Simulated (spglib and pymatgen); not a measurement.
Space group Pm-3n (No. 223); a = b = c = 8.1497 Å, α = β = γ = 90.00°

```json
[
 {"atom": "Ba", "site": "8e", "symmetry": ".32", "x": "0.2500", "y": "0.2500", "z": "0.2500"},
 {"atom": "Yb", "site": "2a", "symmetry": "m-3.", "x": "0.0000", "y": "0.0000", "z": "0.0000"},
 {"atom": "Cu", "site": "6b", "symmetry": "mmm..", "x": "0.0000", "y": "0.0000", "z": "0.5000"},
 {"atom": "O", "site": "6c", "symmetry": "-4m.2", "x": "0.0000", "y": "0.5000", "z": "0.2500"},
 {"atom": "O", "site": "12f", "symmetry": "mm2..", "x": "0.0000", "y": "0.0000", "z": "0.2769"}
]
```

List all atoms of the conventional cell.

34 atoms, in fractional coordinates:

```
atom       x       y       z
----  ------  ------  ------
Ba    0.2500  0.2500  0.2500
Ba    0.2500  0.2500  0.7500
Ba    0.2500  0.7500  0.2500
Ba    0.2500  0.7500  0.7500
Ba    0.7500  0.2500  0.2500
Ba    0.7500  0.2500  0.7500
Ba    0.7500  0.7500  0.2500
Ba    0.7500  0.7500  0.7500
Yb    0.0000  0.0000  0.0000
Yb    0.5000  0.5000  0.5000
Cu    0.0000  0.0000  0.5000
Cu    0.0000  0.5000  0.0000
Cu    0.0000  0.5000  0.5000
Cu    0.5000  0.0000  0.0000
Cu    0.5000  0.0000  0.5000
Cu    0.5000  0.5000  0.0000
O     0.0000  0.5000  0.2500
O     0.0000  0.5000  0.7500
O     0.2500  0.0000  0.5000
O     0.5000  0.2500  0.0000
O     0.5000  0.7500  0.0000
O     0.7500  0.0000  0.5000
O     0.0000  0.0000  0.2769
O     0.0000  0.0000  0.7231
O     0.0000  0.2769  0.0000
O     0.0000  0.7231  0.0000
O     0.2231  0.5000  0.5000
O     0.2769  0.0000  0.0000
O     0.5000  0.2231  0.5000
O     0.5000  0.5000  0.2231
O     0.5000  0.5000  0.7769
O     0.5000  0.7769  0.5000
O     0.7231  0.0000  0.0000
O     0.7769  0.5000  0.5000
```

Coordinates from mp-653337 of the Materials Project (computed, not measured). Analysis: spglib and pymatgen, 0.01 Å.
